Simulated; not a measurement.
A geometry relaxed with B3LYP-D3(BJ)/def2-TZVP, charge 0, multiplicity 1:

```xyz
6

H     -0.7736    -1.1329     1.0702
O      1.2877    -0.2363     0.0119
H     -0.9366    -0.4644    -1.2828
Si    -0.3480    -0.1769     0.0392
H      1.7698     0.3452    -0.5821
Cl    -1.0213     1.7066     0.5635
```

### Question
Write the SMILES of this molecule.

### Answer
`O[SiH2]Cl`
